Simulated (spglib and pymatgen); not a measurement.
An unreduced description of a crystal follows.

```yaml
crystal:
  lattice:
    - [12.58885, 0.00000, 14.94418]
    - [-12.58885, 4.13987, 0.00000]
    - [-12.58885, 0.00000, 0.00000]
  atoms:
    - { symbol: Dy, position: [0.23566, 0.48101, 0.04258] }
    - { symbol: Dy, position: [0.52617, 0.98101, 0.97966] }
    - { symbol: Dy, position: [0.51412, 0.48101, 0.82104] }
    - { symbol: Dy, position: [0.73566, 0.98101, 0.67212] }
    - { symbol: Dy, position: [0.01412, 0.98101, 0.45058] }
    - { symbol: Dy, position: [0.22361, 0.98101, 0.17710] }
    - { symbol: Dy, position: [0.72361, 0.48101, 0.51350] }
    - { symbol: Dy, position: [0.02617, 0.48101, 0.31606] }
    - { symbol: Se, position: [0.20279, 0.98101, 0.66305] }
    - { symbol: Se, position: [0.84038, 0.98101, 0.18757] }
    - { symbol: Se, position: [0.90940, 0.98101, 0.75659] }
    - { symbol: Se, position: [0.29732, 0.98101, 0.46220] }
    - { symbol: Se, position: [0.40940, 0.48101, 0.30559] }
    - { symbol: Se, position: [0.34038, 0.48101, 0.73657] }
    - { symbol: Se, position: [0.04699, 0.48101, 0.83011] }
    - { symbol: Se, position: [0.95246, 0.48101, 0.03096] }
    - { symbol: Se, position: [0.45246, 0.98101, 0.11734] }
    - { symbol: Se, position: [0.15394, 0.98101, 0.89575] }
    - { symbol: Se, position: [0.59584, 0.98101, 0.83765] }
    - { symbol: Se, position: [0.54699, 0.98101, 0.50725] }
    - { symbol: Se, position: [0.79732, 0.48101, 0.37582] }
    - { symbol: Se, position: [0.65394, 0.48101, 0.65551] }
    - { symbol: Se, position: [0.70279, 0.48101, 0.98591] }
    - { symbol: Se, position: [0.09584, 0.48101, 0.59741] }
    - { symbol: Sr, position: [0.78889, 0.98101, 0.40222] }
    - { symbol: Sr, position: [0.28889, 0.48101, 0.41894] }
    - { symbol: Sr, position: [0.46089, 0.48101, 0.09094] }
    - { symbol: Sr, position: [0.96089, 0.98101, 0.07422] }
```

Q: Determine the space group and list the independent atoms.

A: Orthorhombic, point group mmm, Pearson symbol oP28; the primitive cell holds 28 atoms. Sites, in one of the equivalent choices of origin:

Space group Pnma (No. 62); a = 12.589 Å, b = 4.140 Å, c = 14.944 Å, α = 90.00°, β = 90.00°, γ = 90.00°

```tsv
atom	site	symmetry	x	y	z
Sr	4c	.m.	0.2584	0.2500	0.1640
Dy	4c	.m.	0.4352	0.2500	0.3892
Dy	4c	.m.	0.0818	0.7500	0.4013
Se	4c	.m.	0.0886	0.7500	0.0779
Se	4c	.m.	0.0245	0.2500	0.2845
Se	4c	.m.	0.1299	0.2500	0.5291
Se	4c	.m.	0.2068	0.2500	0.8276
```

Coordinates from mp-862729 of the Materials Project (computed, not measured). By spglib and pymatgen, symprec 0.01 Å.
